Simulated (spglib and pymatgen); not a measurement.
# CuAsPbO$_{4}$ structure problem

```yaml
crystal:
  lattice:
    - [4.94054, 0.00000, 0.00000]
    - [0.58613, 5.91046, 0.00000]
    - [2.05058, 1.43831, 7.71460]
  atoms:
    - { symbol: Cu, position: [0.37325, 0.80846, 0.99440] }
    - { symbol: Cu, position: [0.62675, 0.19154, 0.00560] }
    - { symbol: As, position: [0.57645, 0.79912, 0.31246] }
    - { symbol: As, position: [0.42355, 0.20088, 0.68754] }
    - { symbol: Pb, position: [0.06325, 0.28966, 0.32321] }
    - { symbol: Pb, position: [0.93675, 0.71034, 0.67679] }
    - { symbol: O, position: [0.76885, 0.03317, 0.18943] }
    - { symbol: O, position: [0.23115, 0.96683, 0.81057] }
    - { symbol: O, position: [0.22460, 0.37433, 0.56231] }
    - { symbol: O, position: [0.77540, 0.62567, 0.43769] }
    - { symbol: O, position: [0.49353, 0.36929, 0.82387] }
    - { symbol: O, position: [0.50647, 0.63071, 0.17613] }
    - { symbol: O, position: [0.72905, 0.09284, 0.56525] }
    - { symbol: O, position: [0.27095, 0.90716, 0.43475] }
```

### Question
Find the space group, the conventional cell and the occupied Wyckoff positions.

### Answer
Triclinic, point group -1, Pearson symbol aP14; the primitive cell holds 14 atoms. Sites, in one of the equivalent choices of origin:

Space group P-1 (No. 2); a = 4.941 Å, b = 5.939 Å, c = 8.111 Å, α = 78.38°, β = 75.36°, γ = 84.34°

```
atom  site  symmetry       x       y       z
----  ----  --------  ------  ------  ------
Cu      2i         1  0.6267  0.1915  0.0056
As      2i         1  0.4235  0.2009  0.6875
Pb      2i         1  0.0633  0.2897  0.3232
O       2i         1  0.7689  0.0332  0.1894
O       2i         1  0.2246  0.3743  0.5623
O       2i         1  0.5065  0.6307  0.1761
O       2i         1  0.7290  0.0928  0.5653
```

Structure: Materials Project mp-557871, relaxed with DFT. Analysis: spglib and pymatgen, 0.01 Å.
